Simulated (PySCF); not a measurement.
Gas-phase reaction: BH₂Cl + Cl₂ ⇌ BCl₃ + H₂

Computed with PySCF (xtb for GFN2) and rigid-rotor harmonic-oscillator thermochemistry at 1 bar. † marks an energy on the PBE0/def2-TZVP geometry and frequencies; other levels use their own. MP2 freezes the core. 6-31G* has spherical d functions here. All species are closed-shell singlets. B3LYP is the form with VWN-RPA correlation. BH₂Cl: computed as isolated molecules; such fragments, hydroxides, amides, oligomers or adducts are transient or little studied in the gas. MP2 isn't extrapolated to the basis-set limit.

```csv
level,"ΔH°(298 K), kJ"
B3LYP/6-31G*,-322
B3LYP/def2-TZVP†,-307
BLYP/def2-TZVP†,[?]
GFN2-xTB,[?]
M06-2X/def2-TZVP†,[?]
MP2/def2-SVP†,-386
MP2/def2-TZVPP†,-352
PBE/def2-TZVP†,-320
PBE0/def2-QZVP†,-320
PBE0/def2-TZVP,-324
LDA/def2-TZVP†,[?]
```

Task: Some entries are withheld; supply them.

Result: 
- BLYP/def2-TZVP†, ΔH°(298 K), kJ: -300
- GFN2-xTB, ΔH°(298 K), kJ: -132
- M06-2X/def2-TZVP†, ΔH°(298 K), kJ: -323
- LDA/def2-TZVP†, ΔH°(298 K), kJ: -340
